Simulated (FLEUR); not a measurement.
# Mn2As: which magnetic order is lowest

Does Mn2As prefer parallel or opposed moments?

Method: PBEsol; all-electron FLAPW, Dirac cores, scalar-relativistic bands, in FLEUR MaX-R8.1.

### 1. Starting point

Symmetry: P4/nmm, No. 129, tetragonal system. Conventional cell: a = 3.769 Å, b = 3.769 Å, c = 6.278 Å, α = 90.00°, β = 90.00°, γ = 90.00°. Mn has 4 As at 2.51 Å and 8 Mn at 2.67 to 2.80 Å nearest. Nearest to Mn lie 5 As at 2.54 to 2.70 Å and 4 Mn at 2.80 Å. Nearest to As lie 9 Mn at 2.51 to 2.70 Å. Farther neighbours are not listed.

As a file:

```
Mn As
1.0
     3.76900    0.00000    0.00000
     0.00000    3.76900    0.00000
     0.00000    0.00000    6.27800
Mn As
4 2
Direct
  0.00000 0.00000 0.00000
  0.50000 0.50000 0.00000
  0.50000 0.00000 0.67000
  0.00000 0.50000 0.33000
  0.50000 0.00000 0.26500
  0.00000 0.50000 0.73500
```

### 2. Start 1: ferro ++++

The parallel start is the test of whether parallel moments hold.

inpgen writes inp.xml from crystal.txt; cutoffs, mixing, functional, smearing and local orbitals are then set in the file. The k list default-1 (kpts.xml, not shown) is a Γ-centred 8×8×8 mesh; where the ranks do not divide the number of points, some are split in two of half the weight.

Contents of inp.xml:

```
<?xml version="1.0" encoding="UTF-8" standalone="no"?>
<fleurInput fleurInputVersion="0.39">
   <comment>
      Mn2As
   </comment>
   <calculationSetup>
      <cutoffs Kmax="3.6" Gmax="10.8" GmaxXC="10.8" numbands="0"/>
      <scfLoop itmax="90" minDistance="0.00002" maxIterBroyd="15" imix="Anderson" alpha="0.05" precondParam="0.0" spinf="2.0" sdNocoIR="T"/>
      <coreElectrons ctail="T" frcor="F" kcrel="0" coretail_lmax="0"/>
      <xcFunctional name="PBEs" relativisticCorrections="F"/>
      <magnetism jspins="2"/>
      <soc l_soc="F" theta="0.0" phi="0.0" spav="F"/>
      <expertModes spex="0" secvar="F"/>
      <geometryOptimization l_f="F" forcealpha="1.0" forcemix="BFGS" epsdisp="0.00001" epsforce="0.00001"/>
      <ldaU l_linMix="F" mixParam="0.05" spinf="1.0"/>
   </calculationSetup>
   <cell>
      <bzIntegration valenceElectrons="90.0" mode="hist" fermiSmearingEnergy="0.00183747">
         <kPointListSelection listName="default-1"/>
         <xi:include xmlns:xi="http://www.w3.org/2001/XInclude" href="kpts.xml"> </xi:include>
      </bzIntegration>
      <xi:include xmlns:xi="http://www.w3.org/2001/XInclude" href="sym.xml"> </xi:include>
      <bulkLattice scale="1.0">
         <bravaisMatrix>
            <row-1>    7.1223777636173997     0.0000000000000000     0.0000000000000000</row-1>
            <row-2>    0.0000000000000000     7.1223777636173997     0.0000000000000000</row-2>
            <row-3>    0.0000000000000000     0.0000000000000000    11.8637006102387979</row-3>
         </bravaisMatrix>
      </bulkLattice>
   </cell>
   <atomSpecies>
      <species name="Manganese 3.501" element="Mn" atomicNumber="25">
         <mtSphere radius="2.32" gridPoints="767" logIncrement="0.016"/>
         <atomicCutoffs lmax="8" lnonsphr="6"/>
         <electronConfig flipSpins="F">
            <coreConfig>(1s1/2) (2s1/2) (2p1/2) (2p3/2)</coreConfig>
            <valenceConfig>(3s1/2) (3p1/2) (3p3/2) (4s1/2) (3d3/2) (3d5/2)</valenceConfig>
            <stateOccupation state="(3d3/2)" spinUp="1.2505" spinDown="0.7495"/>
            <stateOccupation state="(3d5/2)" spinUp="3.0" spinDown="0.0"/>
         </electronConfig>
         <energyParameters s="4" p="4" d="3" f="4"/>
         <lo type="SCLO" l="0" n="3" eDeriv="0"/>
         <lo type="SCLO" l="1" n="3" eDeriv="0"/>
      </species>
      <species name="Arsenic (As)" element="As" atomicNumber="33">
         <mtSphere radius="2.32" gridPoints="767" logIncrement="0.016"/>
         <atomicCutoffs lmax="8" lnonsphr="6"/>
         <electronConfig flipSpins="F">
            <coreConfig>(1s1/2) (2s1/2) (2p1/2) (2p3/2) (3s1/2) (3p1/2) (3p3/2)</coreConfig>
            <valenceConfig>(4s1/2) (3d3/2) (3d5/2) (4p1/2) (4p3/2)</valenceConfig>
            <stateOccupation state="(4p1/2)" spinUp="0.500000" spinDown="0.500000"/>
            <stateOccupation state="(4p3/2)" spinUp="1.000000" spinDown="1.000000"/>
         </electronConfig>
         <energyParameters s="4" p="4" d="3" f="4"/>
      </species>
   </atomSpecies>
   <atomGroups>
      <atomGroup species="Manganese 3.501">
         <relPos label="                   1">-1.000/4.000 -1.000/4.000 .0000000000</relPos>
         <relPos label="                   2">1.000/4.000 1.000/4.000 .0000000000</relPos>
         <force calculate="T" relaxXYZ="TTT"/>
      </atomGroup>
      <atomGroup species="Manganese 3.501">
         <relPos label="                   3">1.000/4.000 -1.000/4.000 -.3300000000</relPos>
         <relPos label="                   4">-1.000/4.000 1.000/4.000 .3300000000</relPos>
         <force calculate="T" relaxXYZ="TTT"/>
      </atomGroup>
      <atomGroup species="Arsenic (As)">
         <relPos label="                   5">1.000/4.000 -1.000/4.000 .2650000000</relPos>
         <relPos label="                   6">-1.000/4.000 1.000/4.000 -.2650000000</relPos>
         <force calculate="T" relaxXYZ="TTT"/>
      </atomGroup>
   </atomGroups>
   <output dos="F" band="F" slice="F">
      <bandDOS minEnergy="-.5*Htr" maxEnergy="0.5*Htr" sigma="0.015" storeEVData="T"/>
      <plotting iplot="0" polar="F">
         <plot TwoD="T" vec1="  1.0  0.0  0.0" vec2="  0.0  1.0  0.0" vec3="  0.0  0.0  1.0" zero="  0.0  0.0  0.0" file="plot"/>
      </plotting>
      <moessbauerParams electricFieldGradient="F" isomerShift="F" coreHyperfine="F" valenceHyperfine="F"/>
   </output>
</fleurInput>
```

Contents of crystal.txt:

```
Mn2As
&input film=F cartesian=F /
3.76900000000  0.00000000000  0.00000000000
0.00000000000  3.76900000000  0.00000000000
0.00000000000  0.00000000000  6.27800000000
1.8897261246
1.0 1.0 1.0

6
25 0.00000000000  0.00000000000  0.00000000000 : 3.501
25 0.50000000000  0.50000000000  0.00000000000 : 3.501
25 0.50000000000  0.00000000000  0.67000000000 : 3.501
25 0.00000000000  0.50000000000  0.33000000000 : 3.501
33 0.50000000000  0.00000000000  0.26500000000
33 0.00000000000  0.50000000000  0.73500000000

&kpt div1=8 div2=8 div3=8 gamma=T /
```

On the command line:

```console
> OMP_NUM_THREADS=1 inpgen -f crystal.txt > inpgen.log  # inp.xml is then edited as shown
> OMP_NUM_THREADS=1 mpirun -n 4 fleur_MPI > fleur.log
```

The program printed:

```text
Welcome to FLEUR        (www.flapw.de)
      MaX-Release 8.1          (www.max-centre.eu)

 ========== k-point set info ==========
 Selected k-point list: default-1
 k-point list type: mesh
 0 x 0 x 0
 Number of k points: 76

 ------------Calculation Setup---------------------------
 Number of MPI-tasks      :            4
 Number of PE/node        :            4
 Number of OMP-threads    :            1
 k-points in parallel     :            4
 pe's per k-point         :            1
 No of k-point loops      :           19
 Eigenvalue solver        :       lapack
 Number of basis functions:          532
 Approximate size of matrices (H+S) per k-point:         0.004 GB
 --------------------------------------------------------
 Iteration:     1   Distance:      16.42571364 me/bohr^3
 Iteration:     2   Distance:      11.36009262 me/bohr^3
 Iteration:     3   Distance:      10.99315760 me/bohr^3
 Iteration:     4   Distance:       8.01337363 me/bohr^3
 Iteration:     5   Distance:       5.40107712 me/bohr^3
 Iteration:     6   Distance:       3.99443383 me/bohr^3
 Iteration:     7   Distance:       2.92889496 me/bohr^3
 Iteration:     8   Distance:       2.64266463 me/bohr^3
 Iteration:     9   Distance:       1.65752335 me/bohr^3
 Iteration:    10   Distance:       1.34876349 me/bohr^3
[... 13 iterations left out ...]
 Iteration:    24   Distance:       0.00230363 me/bohr^3
 Iteration:    25   Distance:       0.00099691 me/bohr^3
 Iteration:    26   Distance:       0.00050169 me/bohr^3
 Iteration:    27   Distance:       0.00045908 me/bohr^3
 Iteration:    28   Distance:       0.00016711 me/bohr^3
 Iteration:    29   Distance:       0.00005307 me/bohr^3
 Iteration:    30   Distance:       0.00005050 me/bohr^3
 Iteration:    31   Distance:       0.00004781 me/bohr^3
 Iteration:    32   Distance:       0.00002160 me/bohr^3
 Iteration:    33   Distance:       0.00000986 me/bohr^3

 ********************************************************************
 Run finished successfully
 Stop message:
   all done
 ********************************************************************

--- out.xml (last complete iteration) ---
<iteration numberForCurrentRun="   33" overallNumber="   33">
         [... left out ...]
         <bandgap value="0.0009544729" units="eV"/>
         <sumValenceSingleParticleEnergies value="-66.0560855793" units="Htr"/>
         <FermiEnergy value="0.3460591865" units="Htr"/>
         <valenceDensity>
            <mtCharges spin="1">
               <mtCharge atomType="1" total="7.9118511" s="1.1477541" p="3.1648804" d="3.5838408" f="0.0124394"/>
               <mtCharge atomType="2" total="8.4602082" s="1.1352268" p="3.1149635" d="4.2005902" f="0.0079002"/>
               <mtCharge atomType="3" total="6.6268294" s="0.6763329" p="0.9135204" d="5.0182025" f="0.0145488"/>
            </mtCharges>
            <mtCharges spin="2">
               <mtCharge atomType="1" total="5.9329225" s="1.1433746" p="3.1645645" d="1.6126168" f="0.0104340"/>
               <mtCharge atomType="2" total="5.1280686" s="1.1146167" p="3.1056187" d="0.8995674" f="0.0069899"/>
               <mtCharge atomType="3" total="6.7368977" s="0.6724816" p="1.0423380" d="5.0115044" f="0.0087983"/>
            </mtCharges>
            <spinDependentCharge spin="1" total="50.2953934" interstitial="4.2976160" mtSpheres="45.9977774"/>
            <spinDependentCharge spin="2" total="39.7046066" interstitial="4.1088291" mtSpheres="35.5957775"/>
            <totalCharge value="90.0000000000"/>
         </valenceDensity>
         [... left out ...]
         <allElectronCharges>
            <spinDependentCharge spin="1" total="88.2953934" interstitial="4.2978414" mtSpheres="83.9975520"/>
            <spinDependentCharge spin="2" total="77.7046066" interstitial="4.1090564" mtSpheres="73.5955502"/>
            <totalCharge value="165.9999999826"/>
         </allElectronCharges>
         <magneticMomentsInMTSpheres units="muBohr">
            <globalMagMoment atomType="1" vec="0.00000   0.00000   1.97893"/>
            <localMagMoment atomType="1" vec="0.00000   0.00000   1.97893"/>
            <globalMagMoment atomType="2" vec="0.00000   0.00000   3.33214"/>
            <localMagMoment atomType="2" vec="0.00000   0.00000   3.33214"/>
            <globalMagMoment atomType="3" vec="0.00000   0.00000  -0.11007"/>
            <localMagMoment atomType="3" vec="0.00000   0.00000  -0.11007"/>
         </magneticMomentsInMTSpheres>
         <moessbauerParams unitsHFF="kG" unitsIS="e/bohr^3" unitsEFG="Htr/bohr^2">
         </moessbauerParams>
         <totalEnergy value="    -9149.1739349144" units="Htr">
            <sumOfEigenvalues value="    -5286.0863432815">
               <coreElectrons value="-5220.0302577021"/>
               <valenceElectrons value="-66.0560855793"/>
            </sumOfEigenvalues>
            <densityCoulombPotentialIntegral value="-14109.6971758456"/>
            <densityEffectivePotentialIntegral value="-14593.7809410091"/>
            <chargeDenXCDenIntegral value="-369.3835539618"/>
            <FockExchangeEnergyValence value="0.0000000000"/>
            <FockExchangeEnergyCore value="0.0000000000"/>
            <atomTypeDependentContributions atomType="1">
               <electronNucleiInteractionDifferentMTs value="2760.7244566971"/>
               <MadelungTerm value="-19.7162781833"/>
            </atomTypeDependentContributions>
            <atomTypeDependentContributions atomType="2">
               <electronNucleiInteractionDifferentMTs value="2757.9562024846"/>
               <MadelungTerm value="-22.4266189695"/>
            </atomTypeDependentContributions>
            <atomTypeDependentContributions atomType="3">
               <electronNucleiInteractionDifferentMTs value="5440.1486179220"/>
               <MadelungTerm value="-31.6642165010"/>
            </atomTypeDependentContributions>
            <tkbTimesEntropy value="0.0013938315"/>
            <freeEnergy value="-9149.1753287459"/>
            <extrapolationTo0K value="-9149.1746318302"/>
         </totalEnergy>
         <densityConvergence units="me/bohr^3">
            <chargeDensity spin="1" distance="0.0000068191"/>
            <chargeDensity spin="2" distance="0.0000058341"/>
            <overallChargeDensity distance="0.0000079970"/>
            <spinDensity distance="0.0000098551"/>
         </densityConvergence>
      </iteration>
```

Run time: 2.5 min. Hardware: 4 MPI ranks of Arm Neoverse V1, shared host; peak memory 0.31 GiB.

Spin moment in the muffin-tin sphere by atom:

| atom | spin moment in the muffin-tin sphere (μB) |
| --- | --- |
| Mn1 | 1.98 |
| Mn2 | 1.98 |
| Mn3 | 3.33 |
| Mn4 | 3.33 |
| As5 | -0.11 |
| As6 | -0.11 |

Numbers from this step:

```yaml
free_energy: -248961.7437 eV
program_s_band_gap_on_this_mesh_in_a_metal_only_a_level_spacing: 9.54e-4 eV
magnetization: 10.59 μB
final_state: ferromagnetic, with opposed induced moments
```

After 33 cycles the largest moment stands at 3.33 μB.

### 3. Order 2, typed as antiferro ++--

Reversing part of the moments tests the sign of the couplings between them.

Changes to inp.xml since step 2:

```diff
@@ -44,2 +44,15 @@
       </species>
+      <species name="Manganese -3.501" element="Mn" atomicNumber="25">
+         <mtSphere radius="2.32" gridPoints="767" logIncrement="0.016"/>
+         <atomicCutoffs lmax="8" lnonsphr="6"/>
+         <electronConfig flipSpins="F">
+            <coreConfig>(1s1/2) (2s1/2) (2p1/2) (2p3/2)</coreConfig>
+            <valenceConfig>(3s1/2) (3p1/2) (3p3/2) (4s1/2) (3d3/2) (3d5/2)</valenceConfig>
+            <stateOccupation state="(3d3/2)" spinUp="0.7495" spinDown="1.2505"/>
+            <stateOccupation state="(3d5/2)" spinUp="0.0" spinDown="3.0"/>
+         </electronConfig>
+         <energyParameters s="4" p="4" d="3" f="4"/>
+         <lo type="SCLO" l="0" n="3" eDeriv="0"/>
+         <lo type="SCLO" l="1" n="3" eDeriv="0"/>
+      </species>
       <species name="Arsenic (As)" element="As" atomicNumber="33">
@@ -62,3 +75,3 @@
       </atomGroup>
-      <atomGroup species="Manganese 3.501">
+      <atomGroup species="Manganese -3.501">
          <relPos label="                   3">1.000/4.000 -1.000/4.000 -.3300000000</relPos>
```

Changes to crystal.txt since step 2:

```diff
@@ -11,4 +11,4 @@
 25 0.50000000000  0.50000000000  0.00000000000 : 3.501
-25 0.50000000000  0.00000000000  0.67000000000 : 3.501
-25 0.00000000000  0.50000000000  0.33000000000 : 3.501
+25 0.50000000000  0.00000000000  0.67000000000 : -3.501
+25 0.00000000000  0.50000000000  0.33000000000 : -3.501
 33 0.50000000000  0.00000000000  0.26500000000
```

The program printed:

```text
[banner, memory and clock lines left out]
Welcome to FLEUR        (www.flapw.de)
      MaX-Release 8.1          (www.max-centre.eu)

 ========== k-point set info ==========
 Selected k-point list: default-1
 k-point list type: mesh
 0 x 0 x 0
 Number of k points: 76

 ------------Calculation Setup---------------------------
 Number of PE/node        :            4
 Number of OMP-threads    :            1
 k-points in parallel     :            4
 pe's per k-point         :            1
 No of k-point loops      :           19
 Eigenvalue solver        :       lapack
 Number of basis functions:          532
 Approximate size of matrices (H+S) per k-point:         0.004 GB
 Iteration:     1   Distance:      16.42470486 me/bohr^3
 Iteration:     2   Distance:      11.21102899 me/bohr^3
 Iteration:     3   Distance:      10.82651796 me/bohr^3
 Iteration:     4   Distance:       6.76977940 me/bohr^3
 Iteration:     5   Distance:       5.51406710 me/bohr^3
 Iteration:     6   Distance:       3.60100453 me/bohr^3
 Iteration:     7   Distance:       3.22999590 me/bohr^3
 Iteration:     8   Distance:       2.30416310 me/bohr^3
 Iteration:     9   Distance:       1.95369988 me/bohr^3
 Iteration:    10   Distance:       0.96733670 me/bohr^3
 Iteration:    11   Distance:       0.93047422 me/bohr^3
 Iteration:    12   Distance:       0.46713917 me/bohr^3
 Iteration:    13   Distance:       0.41804435 me/bohr^3
 Iteration:    14   Distance:       0.17960950 me/bohr^3
 Iteration:    15   Distance:       0.08791578 me/bohr^3
 Iteration:    16   Distance:       0.08796335 me/bohr^3
 Iteration:    17   Distance:       0.08521853 me/bohr^3
 Iteration:    18   Distance:       0.06679026 me/bohr^3
 Iteration:    19   Distance:       0.02186744 me/bohr^3
 Iteration:    20   Distance:       0.00867011 me/bohr^3
 Iteration:    21   Distance:       0.00563191 me/bohr^3
 Iteration:    22   Distance:       0.00457033 me/bohr^3
 Iteration:    23   Distance:       0.00225202 me/bohr^3
 Iteration:    24   Distance:       0.00109130 me/bohr^3
 Iteration:    25   Distance:       0.00054434 me/bohr^3
 Iteration:    26   Distance:       0.00010898 me/bohr^3
 Iteration:    27   Distance:       0.00004812 me/bohr^3
 Iteration:    28   Distance:       0.00001850 me/bohr^3

 ********************************************************************
 Run finished successfully
 Stop message:
   all done
 ********************************************************************

--- out.xml (last complete iteration) ---
<iteration numberForCurrentRun="   28" overallNumber="   28">
         [... left out ...]
         <bandgap value="0.0045830286" units="eV"/>
         <sumValenceSingleParticleEnergies value="-66.1181110208" units="Htr"/>
         <FermiEnergy value="0.3447763481" units="Htr"/>
         <valenceDensity>
            <mtCharges spin="1">
               <mtCharge atomType="1" total="8.0509098" s="1.1550158" p="3.1757779" d="3.7061666" f="0.0114759"/>
               <mtCharge atomType="2" total="5.0044854" s="1.1053009" p="3.1026282" d="0.7872134" f="0.0077846"/>
               <mtCharge atomType="3" total="6.6864438" s="0.6661283" p="0.9914752" d="5.0146634" f="0.0111493"/>
            </mtCharges>
            <mtCharges spin="2">
               <mtCharge atomType="1" total="5.7862601" s="1.1380054" p="3.1564660" d="1.4776727" f="0.0115807"/>
               <mtCharge atomType="2" total="8.5582268" s="1.1502537" p="3.1284833" d="4.2707751" f="0.0074224"/>
               <mtCharge atomType="3" total="6.7091356" s="0.6773517" p="1.0032700" d="5.0147022" f="0.0109026"/>
            </mtCharges>
            <spinDependentCharge spin="1" total="43.6182573" interstitial="4.1345794" mtSpheres="39.4836779"/>
            <spinDependentCharge spin="2" total="46.3817427" interstitial="4.2744976" mtSpheres="42.1072451"/>
            <totalCharge value="90.0000000000"/>
         </valenceDensity>
         [... left out ...]
         <magneticMomentsInMTSpheres units="muBohr">
            <globalMagMoment atomType="1" vec="0.00000   0.00000   2.26465"/>
            <localMagMoment atomType="1" vec="0.00000   0.00000   2.26465"/>
            <globalMagMoment atomType="2" vec="0.00000   0.00000  -3.55374"/>
            <localMagMoment atomType="2" vec="0.00000   0.00000  -3.55374"/>
            <globalMagMoment atomType="3" vec="0.00000   0.00000  -0.02269"/>
            <localMagMoment atomType="3" vec="0.00000   0.00000  -0.02269"/>
         </magneticMomentsInMTSpheres>
         [... left out ...]
         <totalEnergy value="    -9149.1900212763" units="Htr">
            <sumOfEigenvalues value="    -5285.9740859009">
               <coreElectrons value="-5219.8559748800"/>
               <valenceElectrons value="-66.1181110208"/>
            </sumOfEigenvalues>
            <densityCoulombPotentialIntegral value="-14109.7035945805"/>
            <densityEffectivePotentialIntegral value="-14593.8524977104"/>
            <chargeDenXCDenIntegral value="-369.4320332771"/>
            <FockExchangeEnergyValence value="0.0000000000"/>
            <FockExchangeEnergyCore value="0.0000000000"/>
         [... left out ...]
            <tkbTimesEntropy value="0.0010652985"/>
            <freeEnergy value="-9149.1910865748"/>
            <extrapolationTo0K value="-9149.1905539256"/>
         </totalEnergy>
         <densityConvergence units="me/bohr^3">
            <chargeDensity spin="1" distance="0.0000129185"/>
            <chargeDensity spin="2" distance="0.0000120489"/>
            <overallChargeDensity distance="0.0000185034"/>
            <spinDensity distance="0.0000167853"/>
         </densityConvergence>
      </iteration>
```

It took 2.1 min on 4 MPI ranks; peak memory 0.31 GiB; 8.6 min of CPU time.

Spin moment in the muffin-tin sphere by atom:

| atom | spin moment in the muffin-tin sphere (μB) |
| --- | --- |
| Mn1 | 2.26 |
| Mn2 | 2.26 |
| Mn3 | -3.55 |
| Mn4 | -3.55 |
| As5 | -0.02 |
| As6 | -0.02 |

Read from the output:

```yaml
free_energy: -248962.1725 eV
program_s_band_gap_on_this_mesh_in_a_metal_only_a_level_spacing: 0.004583 eV
magnetization: -2.764 μB
final_state: ferrimagnetic
```

It lies 107 meV a seeded atom under the first start, and its largest moment is 3.55 μB against 3.33 μB.

(Continued in part 2 of 2.)

[Logs and program files are shortened in this print: banners, set-up blocks, solver, clock and traceback lines can be left out without a mark of their own.]

[Logs are printed without paths, hosts, clocks, repeated set-up lines and the standing remarks that a program may print on its own settings, such as how far it seeks lower states.]

[Hosts, paths, dates, database ids (printed as entryN), source tags and the programs' standing remarks are cut or masked in the printed files.]

[Where a cell is said to come from a database of computed structures, the database is the Materials Project.]
